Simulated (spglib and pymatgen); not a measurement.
An unreduced description of a crystal follows.

```yaml
crystal:
  lattice:
    - [0.00000, 11.95823, 0.00000]
    - [-5.97912, 5.97912, 5.97912]
    - [11.95823, 0.00000, 0.00000]
  atoms:
    - { symbol: Cl, position: [0.95169, 0.20894, 0.83223] }
    - { symbol: Cl, position: [0.45649, 0.20254, 0.33063] }
    - { symbol: Cl, position: [0.20489, 0.70254, 0.82903] }
    - { symbol: Cl, position: [0.70329, 0.70894, 0.33063] }
    - { symbol: Cl, position: [0.45649, 0.20574, 0.82903] }
    - { symbol: Cl, position: [0.95329, 0.70894, 0.58383] }
    - { symbol: Cl, position: [0.20489, 0.20894, 0.58223] }
    - { symbol: Cl, position: [0.95329, 0.70574, 0.07903] }
    - { symbol: Cl, position: [0.45809, 0.70254, 0.07903] }
    - { symbol: Cl, position: [0.70649, 0.20254, 0.07743] }
    - { symbol: Cl, position: [0.70329, 0.20574, 0.58223] }
    - { symbol: Cl, position: [0.70649, 0.70574, 0.83223] }
    - { symbol: La, position: [0.19935, 0.20574, 0.32509] }
    - { symbol: La, position: [0.70489, 0.69466, 0.57509] }
    - { symbol: La, position: [0.96043, 0.19466, 0.56955] }
    - { symbol: La, position: [0.44935, 0.71682, 0.83063] }
    - { symbol: La, position: [0.21043, 0.70574, 0.57509] }
    - { symbol: La, position: [0.44935, 0.70574, 0.33617] }
    - { symbol: La, position: [0.19935, 0.71682, 0.09171] }
    - { symbol: La, position: [0.70489, 0.21682, 0.33617] }
    - { symbol: La, position: [0.44381, 0.21682, 0.08617] }
    - { symbol: La, position: [0.96597, 0.69466, 0.32509] }
    - { symbol: La, position: [0.21043, 0.19466, 0.83063] }
    - { symbol: La, position: [0.96043, 0.20574, 0.08617] }
    - { symbol: Si, position: [0.20489, 0.70574, 0.33063] }
    - { symbol: Si, position: [0.20489, 0.20574, 0.08063] }
    - { symbol: Si, position: [0.45489, 0.70574, 0.58063] }
    - { symbol: Si, position: [0.95489, 0.20574, 0.33063] }
```

**Question.** What is the symmetry of this crystal? Give space group, standard cell and sites.

**Answer.** Cubic, point group 432, Pearson symbol cI56; the primitive cell holds 28 atoms. Sites, in one of the equivalent choices of origin:

Space group I4₁32 (No. 214); a = b = c = 11.958 Å, α = β = γ = 90.00°

```tsv
atom	site	symmetry	x	y	z
La	24g	..2	0.1195	0.3695	0.1250
Si	8a	.32	0.1250	0.1250	0.1250
Cl	24h	..2	0.1234	0.1266	0.6250
```

Structure: Materials Project mp-1211457, relaxed with DFT. (spglib and pymatgen; tolerance 0.01 Å.)
